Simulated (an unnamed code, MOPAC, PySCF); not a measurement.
Breaking a bond: BN, triplet.

Computed with: AM1, unrestricted, heats of formation (MOPAC); UKS-B3LYP/6-31G* = PySCF with unrestricted B3LYP/6-31G*, spherical d; PM6, unrestricted, heats of formation (MOPAC); NEVPT4(SD) = FIC NEVPT4(SD) on CASSCF(8,8)/cc-pVDZ, frozen core (unnamed code).

Energies are in kJ/mol, each relative to the lowest point of its own curve near equilibrium.

| R / Å | AM1 | UKS-B3LYP/6-31G* | PM6 | NEVPT4(SD) |
|---|---|---|---|---|
| 1.11 | 117.8 | 199.1 | 150.1 | 228.9 |
| 1.21 | 15.3 | 45.5 | 34.0 | 61.3 |
| 1.22 | … | 37.1 | 27.4 | 51.6 |
| 1.27 | 0.0 | 9.1 | 5.7 | 17.2 |
| 1.32 | 4.8 | 0.0 | 0.0 | 1.9 |
| 1.34 | 9.9 | … | 1.5 | 0.0 |
| 1.40 | … | 12.7 | … | 5.1 |
| 1.45 | 58.2 | 32.1 | 37.5 | … |
| 1.52 | — | … | 76.0 | 47.1 |
| 1.60 | — | 114.9 | 126.1 | 86.6 |

**Question.** Some entries are withheld; supply them.

**Answer.** 
- 1.22, AM1: 10.8
- 1.34, UKS-B3LYP/6-31G*: 0.5
- 1.40, AM1: 33.0
- 1.40, PM6: 16.2
- 1.45, NEVPT4(SD): 18.8
- 1.52, UKS-B3LYP/6-31G*: 67.8

Dashes: no converged value, or the column stops at the first point that the program doubted or that broke a chosen test of continuity, which isn't proof of a fault.

The scan ran from 1.06 to 5.26 Å; beyond the distances shown full CI changes its symmetry label.
